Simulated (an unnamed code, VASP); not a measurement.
# Cross-check of AlSbPt6 between VASP and the unnamed code, part 2 of 2

One calculation is typed for both programs; each brings its own data sets and cutoff. How far apart do they land? The cell is invented: As first built, before any earlier steps moved the atoms (in the runner's words): it takes the AlPt3 structure with some of its atoms replaced by other elements, volume scaled by an estimate. It may not be a known or stable phase. The cell is taken from a series of VASP runs on this material, whose earlier steps may have relaxed, scaled or displaced it; both programs get it as it stands.

VASP 6.6.1 and the unnamed code.

So far. Step 2 (VASP: single point, r2SCAN): The run ends at a pressure of -4.81 GPa, with forces up to 0.073 eV/Å.

## (3) the unnamed code: single point, r2SCAN

Level of this step: the unnamed code beside VASP: Kohn-Sham DFT, plane waves, r2SCAN (unnamed code).

The unnamed code runs on its default PAW (the set named soft_2) files.

The same cell, functional, mesh and smearing now go to the unnamed code, which takes its cutoff from its data sets.

input.yaml reads:

```yaml
crystal:
  lattice:
    - [5.6679388831, 0.0, 0.0]
    - [0.0, 5.6679388831, 0.0]
    - [0.0, 0.0, 3.9913207926]
  atoms:
    - { symbol: Pt, position: [0.7411068907, 0.7411068907, 0.5] }
    - { symbol: Pt, position: [0.2588931093, 0.2588931093, 0.5] }
    - { symbol: Pt, position: [0.0, 0.5, 0.0] }
    - { symbol: Pt, position: [0.5, 0.0, 0.0] }
    - { symbol: Pt, position: [0.7411068907, 0.2588931093, 0.5] }
    - { symbol: Pt, position: [0.2588931093, 0.7411068907, 0.5] }
    - { symbol: Sb, position: [0.0, 0.0, 0.0] }
    - { symbol: Al, position: [0.5, 0.5, 0.0] }
hamiltonian:
  xc: r2scan
  pseudopotentials: { kind: paw }
kpoints:
  mp_grid: { grid: [4, 4, 6] }
scf:
  occupations: { method: gaussian, width: 0.1 }
  n_extra_bands: 6
output:
  forces: true
  stress: true
  eigenvalues: true
  write_density: true
  write_potential: true
  elf: true
  volumetric_format: npy
```

On the command line:

```
> dft run input.yaml --threads 4 --pin off --max-ram 9216MiB --backend cpu --events-out ev --progress --plain --runs-dir out
```

Numbers of over 12 decimals in the logs are rounded to 6 here.

What it wrote:

```text
scf.n_extra_bands = 6 over 63 filled bands (N_el = 126.0): the run solves 69 bands
Engine: dft, aarch64-unknown-linux-gnu
Pseudopotentials: kind: paw
Pseudopotential: Pt, paw, valence charge 18, recommended cutoff 500 eV (meta_gga), Pt.paw
Pseudopotential: Sb, paw, valence charge 15, recommended cutoff 500 eV (meta_gga), Sb.paw
Pseudopotential: Al, paw, valence charge 3, recommended cutoff 500 eV (meta_gga), Al.paw
Functional definition: r2SCAN
  parameter k0 = 0.174
  parameter k1 = 0.065
  parameter a1 = 4.9479
  exchange = r2scan_x(k0 = k0, k1 = k1, a1 = a1)
  correlation = r2scan_c
Crystal: 8 atoms, lattice volume = 128.223 Å³
Basis set: ecut = 500 eV, 3267 PW (Γ), exchange–correlation on 180×180×120 points (64 copies of the dense FFT grid, shifted against one another)
Bands: 69, of which v1, the nominal top of the filled ones, is band 63 counted from 1 (62 counted from 0)
Symmetry: 16 space group operations
Space group: P4/mmm (ITA 123), of the structure as read, at distance tolerance 5.0e-5 Å
k-points: 24 of 96
Non-local potential: Pt, projectors of the file, l = 0: 3, l = 1: 2, l = 2: 2, l = 3: 1
Non-local potential: Sb, projectors of the file, l = 0: 2, l = 1: 2, l = 2: 2, l = 3: 2
Non-local potential: Al, projectors of the file, l = 0: 2, l = 1: 2, l = 2: 1
PAW form: soft (Blöchl's): semilocal exchange-correlation on the pseudo side does not see the compensation charge
PAW frozen core: Pt, regenerated for the run's functional (the file was generated under x = pbe(κ = 0.804, μ = 0.219515), c = pbe(β = 0.066725))
PAW frozen core: Sb, regenerated for the run's functional (the file was generated under x = pbe(κ = 0.804, μ = 0.219515), c = pbe(β = 0.066725))
PAW frozen core: Al, regenerated for the run's functional (the file was generated under x = pbe(κ = 0.804, μ = 0.219515), c = pbe(β = 0.066725))
PAW one-centre angular grid: Pt, 590 points (default); XC on 160 Gauss nodes
PAW one-centre angular grid: Sb, 590 points (default); XC on 160 Gauss nodes
PAW one-centre angular grid: Al, 302 points (default); XC on 160 Gauss nodes
Initial density: superposition of atomic densities (neutral atoms: chi_scale 0, normalization atom), corrected by the library's trained network
Initial wavefunctions: pseudopotential atomic-orbital guess
Functional: x = r2scan, c = r2scan; τ floored in thin density (d = 2e-4 eV/Å³)
SCF iter   1: F=—  HF=-82263.878072 eV  |F-HF|=—  |Δ(HF+E_count)|=         —  Δρ=1.67e-2  dr2=4.94e-1  dr2_τ=8.25e-2  ethr=1.77e-3  ⟨swp⟩=5.8  Hψ=6096  notcnv=0
preconditioner: auto → Kerker (q_TF=auto, 2.720 Å⁻¹)  [metal: Δε(μ)=0.046 eV  Ē_g=6.171 eV  σ=0.100 eV  W_gap=0.25  n_scr=46 (ndim 8)  ℏωp=27.0 eV  f_vac=0.000  D(μ)=2.33/eV (n_scr^D=10)]
SCF iter   2: F=—  HF=-82263.850844 eV  |F-HF|=—  |Δ(HF+E_count)|=   2.72e-2  Δρ=6.56e-3  dr2=8.50e-2  dr2_τ=8.89e-3  ethr=3.92e-4  ⟨swp⟩=2.5  Hψ=2754  notcnv=0  defer=22
SCF iter   3: F=—  HF=-82263.841463 eV  |F-HF|=—  |Δ(HF+E_count)|=   9.38e-3  Δρ=2.14e-3  dr2=8.59e-3  dr2_τ=1.92e-4  ethr=6.75e-5  ⟨swp⟩=2.0  Hψ=2374  notcnv=0  defer=22
SCF iter   4: F=—  HF=-82263.840765 eV  |F-HF|=—  |Δ(HF+E_count)|=   6.97e-4  Δρ=6.20e-4  dr2=6.95e-4  dr2_τ=1.25e-4  ethr=6.82e-6  ⟨swp⟩=2.0  Hψ=2394  notcnv=0  defer=22
SCF iter   5: F=—  HF=-82263.840767 eV  |F-HF|=—  |Δ(HF+E_count)|=   1.53e-6  Δρ=2.90e-4  dr2=1.33e-4  dr2_τ=1.79e-5  ethr=5.52e-7  ⟨swp⟩=2.0  Hψ=2429  notcnv=0  defer=22
SCF iter   6: F=—  HF=-82263.840799 eV  |F-HF|=—  |Δ(HF+E_count)|=   3.20e-5  Δρ=7.52e-5  dr2=9.18e-6  dr2_τ=9.68e-7  ethr=1.06e-7  ⟨swp⟩=2.0  Hψ=2450  notcnv=0  defer=22
SCF iter   7: F=—  HF=-82263.840803 eV  |F-HF|=—  |Δ(HF+E_count)|=   3.57e-6  Δρ=2.13e-5  dr2=7.45e-7  dr2_τ=4.49e-8  ethr=7.28e-9  ⟨swp⟩=2.0  Hψ=2556  notcnv=0  defer=22
SCF iter   8: F=—  HF=-82263.840803 eV  |F-HF|=—  |Δ(HF+E_count)|=   3.82e-7  Δρ=8.43e-6  dr2=1.04e-7  dr2_τ=2.80e-9  ethr=7.94e-11  ⟨swp⟩=11.9  Hψ=11855  notcnv=0
SCF iter   9: F=-82263.840803 eV  HF=-82263.840803 eV  |F-HF|=1.48e-9  |Δ(HF+E_count)|=   7.77e-8  Δρ=2.40e-6  dr2=9.61e-9  dr2_τ=7.24e-10  ethr=7.94e-11  ⟨swp⟩=8.2  Hψ=10032  notcnv=0
SCF 1 converged in 9 iterations: F = -82263.840803 eV  dr2 = 9.61e-9
  greatest PAW one-centre occupation: 1.000 electrons in one spin orbital (limit 2), on the Pt atom at site 5 (counted from 0), in its partial waves of l = 0
SCF converged after 9 iterations
Free energy (F): -82263.840803 eV
Harris-Foulkes:  -82263.840803 eV  (|F-HF|=1.48e-9)
Internal energy: -82263.827845 eV  (E = F + TS)
E sigma→0 (E₀):  -82263.834324 eV
Entropy (-TS):   -0.012958 eV (-1.620 meV/atom)
Fermi energy:    20.110721 eV
--- Per-component energies (eV) ---
  E_band       = -1217.061411
  E_kinetic    = 4063.314274
  E_local      = -11776.997782  (includes V_loc(G=0)·N_el)
  E_nonlocal   = 1586.672772
  E_hartree    = 4619.112253
  E_xc         = -1667.275199
  E_vxc        = -2165.106728  (∫ρ·V_xc dr)
  E_paw        = -61958.135475  (= ΣΔE_a)
  E_vpaw       = -2302.322527  (= ΣTr[D̂ρ^β])
  E_aug_tail   = 0.000891  (compensation charges beyond the density's cutoff)
  E_vtau       = 139.160095  (kinetic-family band-sum trace: ∫τ·v_τ [+ j·A + Jᵃ·Aᵃ] dr)
  E_ewald      = -17129.576541
  E_core_change = -0.943038  (= ΣΔE_core)
  E_smearing   = -0.012958  (= −TS)
  E_closure    = -0.000000  (closes the sum)
  Σ components = -82263.840803   (vs F -82263.840803, Δ=0.00e0)
--- Forces (eV/Å), atoms counted from 1 ---
  atom   1  Pt     0.04620651     0.04620651     0.00000000
  atom   2  Pt    -0.04620651    -0.04620651     0.00000000
  atom   3  Pt     0.00000000     0.00000000     0.00000000
  atom   4  Pt    -0.00000000     0.00000000     0.00000000
  atom   5  Pt     0.04620651    -0.04620651     0.00000000
  atom   6  Pt    -0.04620651     0.04620651     0.00000000
  atom   7  Sb     0.00000000     0.00000000     0.00000000
  atom   8  Al    -0.00000000     0.00000000     0.00000000
  max |Σ_I F_I| component: 2.08e-17 eV/Å
--- Stress (GPa, compression-positive) ---
       -4.944106       0.000000       0.000000
        0.000000      -4.944106       0.000000
        0.000000       0.000000      -4.874843
  P = ⅓ Tr σ = -4.9210 GPa (-49.210 kbar)
--- Band table (eV; the first three rows and the last of 24) ---
  k-point 0: bands = [... 59 lower, 18.7384, 18.7477, 19.6629, 20.2575, 20.2704, 20.2704, 21.1550, 21.1550, ... 2 higher]
  k-point 1: bands = [... 59 lower, 18.7353, 18.7589, 19.3816, 20.2416, 20.2416, 20.2576, 21.3607, 21.3607, ... 2 higher]
  k-point 2: bands = [... 59 lower, 18.7611, 18.9161, 19.4963, 19.9715, 19.9715, 20.2561, 20.7045, 22.5679, ... 2 higher]
  k-point 23: bands = [... 59 lower, 18.0447, 18.3301, 18.5064, 18.6062, 20.9106, 21.0424, 21.0424, 21.1847, ... 2 higher]
```

It took 13 s on 4 threads of Arm Neoverse V2, shared host; peak memory 0.83 GiB.

The column dr2 measures how far the density is from self-consistency, as an energy; F and HF (Harris–Foulkes) agree once it is small.

The run ends at a pressure of -4.92 GPa, with forces up to 0.065 eV/Å.

## (4) Differences

Known differences besides the potentials themselves: VASP keeps PBE cores, the unnamed code makes them for the functional; the data sets hold 126 valence electrons in the unnamed code (default PAW (the set named soft_2) files) and 68 in VASP; the cutoff is 500 eV in the unnamed code and 400 eV in VASP. Total energies have different zeros and are not compared.

Both answers:

| quantity | unnamed code | VASP | difference |
| --- | --- | --- | --- |
| pressure (GPa) | -4.92 | -4.81 | -0.11 |
| pressure without the unnamed code's Pulay correction (GPa) | -4.98 | -4.81 | -0.17 |

Forces (eV/Å; atoms numbered as in POSCAR):

| atom | unnamed code x, y, z | VASP x, y, z |
| --- | --- | --- |
| Pt1 | 0.046, 0.046, 0.000 | 0.052, 0.052, 0.000 |
| Pt2 | -0.046, -0.046, 0.000 | -0.052, -0.052, 0.000 |
| Pt3 | 0.000, 0.000, 0.000 | 0.000, 0.000, 0.000 |
| Pt4 | 0.000, 0.000, 0.000 | 0.000, 0.000, 0.000 |
| Pt5 | 0.046, -0.046, 0.000 | 0.052, -0.052, 0.000 |
| Pt6 | -0.046, 0.046, 0.000 | -0.052, 0.052, 0.000 |
| Sb7 | 0.000, 0.000, 0.000 | 0.000, 0.000, 0.000 |
| Al8 | 0.000, 0.000, 0.000 | 0.000, 0.000, 0.000 |

The forces differ by 3.1 meV/Å r.m.s., which is 10.4 % of the r.m.s. force of 0.03 eV/Å (both taken over all components). The unnamed code's pressure holds a Pulay correction of 0.06 GPa; VASP's holds none.

## (5) Outcome

```
difference in pressure (single point, r2SCAN) : -0.11 GPa
```

What this shows: The difference in pressure is -0.11 GPa (single point, r2SCAN), within the 1 GPa picked in this series as the mark of a large difference. Such differences can come from data sets, numerical settings and the points named under the comparisons, not from the functional's error against experiment.

[Lines on the potential files, build, host, timing and source positions are cut from VASP's logs without a mark.]

[Logs are printed without paths, hosts, clocks, repeated set-up lines and the standing remarks that a program may print on its own settings, such as how far it seeks lower states.]

[Hosts, paths, dates, database ids (printed as entryN), source tags and the programs' standing remarks are cut or masked in the printed files.]
